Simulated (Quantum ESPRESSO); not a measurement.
# Electric field gradients in Sr(AlTe2)2

```
CELL_PARAMETERS angstrom
     -4.20317     4.20317     3.35928
      4.20317    -4.20317     3.35928
      4.20317     4.20317    -3.35928
ATOMIC_POSITIONS crystal
  Sr 0.00000 0.00000 0.00000
  Al 0.00000 0.50000 0.50000
  Al 0.50000 0.00000 0.50000
  Te 0.07947 0.92053 0.50000
  Te 0.92053 0.42053 0.84106
  Te 0.42053 0.57947 0.50000
  Te 0.57947 0.07947 0.15894
```
The cell comes from the Materials Project (a computed structure). It is Sr(AlTe2)2 in I422; whether this form has been observed was not checked. Stability against distortions was not tested. Forces on the atoms reach 0.18 eV/Å at this level.

Computed: field gradients by PBE PAW (JTH datasets; density from pw.x of a modified build of Quantum ESPRESSO, gradients reconstructed from it by a script), 20 Ha, k-mesh 4×4×4 through Γ.

```json
[
 {"site": "Sr (atom 1)", "site symmetry": "422", "Vzz (a.u.)": "0.174", "η_Q": "0.00", "∣C_Q∣ (MHz)": "12.4 (⁸⁷Sr)"},
 {"site": "Al (atoms 2, 3)", "site symmetry": "222", "Vzz (a.u.)": "0.044", "η_Q": "0.70", "∣C_Q∣ (MHz)": "1.51 (²⁷Al)"},
 {"site": "Te (atoms 4, 5, 6, 7)", "site symmetry": "2", "Vzz (a.u.)": "-2.449", "η_Q": "0.47", "∣C_Q∣ (MHz)": "–"}
]
```

Quadrupole moments taken as inputs (sizes, barn, from the tables of PySCF and pymatgen): ⁸⁷Sr 0.305, ²⁷Al 0.1466.

Principal values are ordered |Vxx| ≤ |Vyy| ≤ |Vzz|, η = (Vxx − Vyy)/Vzz, and C_Q = eQVzz/h is given by its size. Cores are frozen. Against all-electron runs on small test molecules, this scheme's |Vzz| missed by −7 % on Al. Sr, Te had no test against all-electron runs. Spin–orbit coupling is left out, a limit on Te.
